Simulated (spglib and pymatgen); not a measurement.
## Sr₂PrGaCu₂O₇ structure problem

This cell was written in a non-standard basis with a shifted origin.

```yaml
crystal:
  lattice:
    - [11.57301, 2.77066, 2.71396]
    - [0.00000, 5.54133, 0.00000]
    - [-11.57301, -2.77066, 2.71396]
  atoms:
    - { symbol: Cu, position: [0.46866, 0.36495, 0.32778] }
    - { symbol: Cu, position: [0.62186, 0.20995, 0.17458] }
    - { symbol: Cu, position: [0.96866, 0.86315, 0.82778] }
    - { symbol: Cu, position: [0.12186, 0.71175, 0.67458] }
    - { symbol: Ga, position: [0.25756, 0.60745, 0.46348] }
    - { symbol: Ga, position: [0.75756, 0.96745, 0.96348] }
    - { symbol: O, position: [0.72606, 0.60685, 0.57038] }
    - { symbol: O, position: [0.91106, 0.66015, 0.11698] }
    - { symbol: O, position: [0.86096, 0.47225, 0.43328] }
    - { symbol: O, position: [0.89446, 0.01035, 0.95478] }
    - { symbol: O, position: [0.86446, 0.96805, 0.43198] }
    - { symbol: O, position: [0.36096, 0.46905, 0.93328] }
    - { symbol: O, position: [0.36446, 0.96845, 0.93198] }
    - { symbol: O, position: [0.41106, 0.91475, 0.61698] }
    - { symbol: O, position: [0.22606, 0.60645, 0.07038] }
    - { symbol: O, position: [0.22736, 0.10585, 0.06688] }
    - { symbol: O, position: [0.72736, 0.10265, 0.56688] }
    - { symbol: O, position: [0.24886, 0.56455, 0.60038] }
    - { symbol: O, position: [0.74886, 0.15595, 0.10038] }
    - { symbol: O, position: [0.39446, 0.41895, 0.45478] }
    - { symbol: Pr, position: [0.04456, 0.28745, 0.75048] }
    - { symbol: Pr, position: [0.54456, 0.78745, 0.25048] }
    - { symbol: Sr, position: [0.19516, 0.15175, 0.59568] }
    - { symbol: Sr, position: [0.38976, 0.95715, 0.40108] }
    - { symbol: Sr, position: [0.88976, 0.42315, 0.90108] }
    - { symbol: Sr, position: [0.69516, 0.61775, 0.09568] }
```

### Question
Reduce this cell to its standard setting and name the space group.

### Answer
Orthorhombic, point group mm2, Pearson symbol oI52; the primitive cell holds 26 atoms. Sites, in one of the equivalent choices of origin:

Space group Ima2 (No. 46); a = 23.146 Å, b = 5.541 Å, c = 5.428 Å, α = β = γ = 90.00°

```
atom  site  symmetry       x       y       z
----  ----  --------  ------  ------  ------
Sr      8c         1  0.1527  0.4830  0.0009
Pr      4a       ..2  0.0000  0.0000  0.4988
Ga      4b       m..  0.7500  0.0700  0.0358
Cu      8c         1  0.0766  0.5009  0.4981
O       4b       m..  0.7500  0.1227  0.3823
O       8c         1  0.0692  0.7502  0.2481
O       8c         1  0.0668  0.2484  0.2492
O       8c         1  0.1772  0.4543  0.4717
```

Structure: Materials Project mp-541331, relaxed with DFT. Worked out with spglib and pymatgen to 0.01 Å.
